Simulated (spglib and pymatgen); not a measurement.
```yaml
crystal:
  lattice:
    - [-4.46975, 4.46975, 4.46975]
    - [4.46975, -4.46975, 4.46975]
    - [4.46975, 4.46975, -4.46975]
  atoms:
    - { symbol: Nd, position: [0.75000, 0.87500, 0.12500] }
    - { symbol: Nd, position: [0.12500, 0.75000, 0.87500] }
    - { symbol: Nd, position: [0.25000, 0.62500, 0.37500] }
    - { symbol: Nd, position: [0.37500, 0.25000, 0.62500] }
    - { symbol: Nd, position: [0.87500, 0.12500, 0.75000] }
    - { symbol: Nd, position: [0.62500, 0.37500, 0.25000] }
    - { symbol: Se, position: [0.64818, 0.64818, 0.64818] }
    - { symbol: Se, position: [0.35182, 0.50000, 0.00000] }
    - { symbol: Se, position: [0.50000, 0.00000, 0.85182] }
    - { symbol: Se, position: [0.00000, 0.35182, 0.50000] }
    - { symbol: Se, position: [0.85182, 0.50000, 0.00000] }
    - { symbol: Se, position: [0.14818, 0.14818, 0.14818] }
    - { symbol: Se, position: [0.00000, 0.85182, 0.50000] }
    - { symbol: Se, position: [0.50000, 0.00000, 0.35182] }
```

Q: Compute the reciprocal basis b1, b2, b3 (a_i·b_j = 2π δ_ij).

A: rows in 1/Å:
```
0.0000  0.7029  0.7029
0.7029  0.0000  0.7029
0.7029  0.7029  0.0000
```

Zone volume 0.6944 Å⁻³.

Q: Reduce the Γ-centred 4×4×4 Monkhorst–Pack mesh by symmetry and time reversal: how many points are left?

A: 8 of 64.

Q: Give a standard band path and its points in this reciprocal basis.

A: Several could match; the one computed here: the path of Hinuma et al. (seekpath, lattice type cI1): Γ–H, H–N, N–Γ, Γ–P, P–H, P–N.

| point | k1 | k2 | k3 |
|---|---|---|---|
| Γ | 0.0000 | 0.0000 | 0.0000 |
| H | 0.5000 | -0.5000 | 0.5000 |
| N | 0.0000 | 0.0000 | 0.5000 |
| P | 0.2500 | 0.2500 | 0.2500 |

The structure is the DFT-relaxed one (GGA, GGA+U or r2SCAN) of Materials Project entry mp-568098. By spglib and pymatgen, symprec 0.01 Å.
